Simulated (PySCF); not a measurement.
Gas-phase reaction: 2 HBNH + NH2 ⇌ 2 BH3 + 3 N

Energies from PySCF, thermal terms from the rigid-rotor harmonic-oscillator model, ideal gas at 1 bar. † marks an energy on the PBE0/def2-TZVP geometry and frequencies; other levels use their own. MP2 and CCSD(T) freeze the core. 6-31G* has spherical d functions here. Open shells (unrestricted): NH2 (multiplicity 2), N (multiplicity 4); the rest are closed-shell singlets. B3LYP is the form with VWN-RPA correlation. HBNH: computed as isolated molecules; such fragments, hydroxides, amides, oligomers or adducts are transient or little studied in the gas. MP2 isn't extrapolated to the basis-set limit; its ΔH°(298 K) is 1245.7 kJ in def2-SVP and 1321.5 kJ in def2-TZVPP. CCSD(T) isn't extrapolated to the basis-set limit; its ΔH°(298 K) is 1180.7 kJ in def2-SVP and 1243.9 kJ in def2-TZVPP. The harmonic model lacks anharmonicity and excited electronic states, which grow with temperature; levels with a mode under 35 cm⁻¹ are left out.

| level | ΔE electronic, kJ | ΔH°(298 K), kJ | ΔS°(298 K), J/K | ΔG°(2000 K), kJ |
|---|---|---|---|---|
| B3LYP/6-31G* | 1305 | 1269 | 222 | 814 |
| B3LYP/def2-TZVP† | 1392 | 1355 | 222 | 900 |
| BLYP/def2-TZVP† | 1458 | 1420 | 222 | 965 |
| CCSD(T)/def2-SVP† | 1218 | 1181 | 222 | 726 |
| CCSD(T)/def2-TZVPP† | 1282 | 1244 | 222 | 789 |
| HF/def2-TZVP† | 617 | 580 | 222 | 125 |
| M06-2X/def2-TZVP† | 1359 | 1322 | 222 | 867 |
| MP2/def2-SVP† | 1283 | 1246 | 222 | 791 |
| PBE0/def2-SVP† | 1391 | 1353 | 222 | 898 |
| r2SCAN/def2-TZVP† | 1360 | 1323 | 222 | 868 |
| ωB97X-V/def2-TZVP† | 1365 | 1328 | 222 | 873 |
ΔH° is lowest at HF/def2-TZVP† and highest at BLYP/def2-TZVP†. No reference value is set beside these.
